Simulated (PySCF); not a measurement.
C4H9O, SMILES [CH2]CCCO, multiplicity 2. Coordinates come from a r2SCAN-D4/def2-SVP optimisation. The isomer is the one that the SMILES or the coordinates give; other isomers of the formula were not compared. Other conformers were not sampled.

Method: PySCF with r2SCAN-D4/def2-SVP.

Harmonic wavenumbers (cm⁻¹): 106, 147, 180, 250, 319, 363, 479, 516, 782, 815, 896, 956, 1038, 1090, 1110, 1117, 1175, 1214, 1299, 1314, 1351, 1388, 1411, 1432, 1437, 1463, 1491, 2941, 2965, 3003, 3035, 3068, 3088, 3135, 3253, 3818. Rotational constants (GHz): 12.78, 2.414, 2.242; symmetry number 1.

Problem. Work out the zero-point energy and the ideal-gas rigid-rotor harmonic-oscillator thermochemistry at 298.15 K and 1 atm.

Solution. ZPE = ½ Σ hcν = ½ × 53444 cm⁻¹ = 319.67 kJ/mol. H − E(el) = 340.38 kJ/mol. Entropy in J/(mol K): translation 162.27, rotation 108.55, vibration 62.98, spin 5.76, total 339.57. G − E(el) = 239.14 kJ/mol. Cp = 108.47 J/(mol K). Modes under 150 cm⁻¹ make the vibrational entropy uncertain.
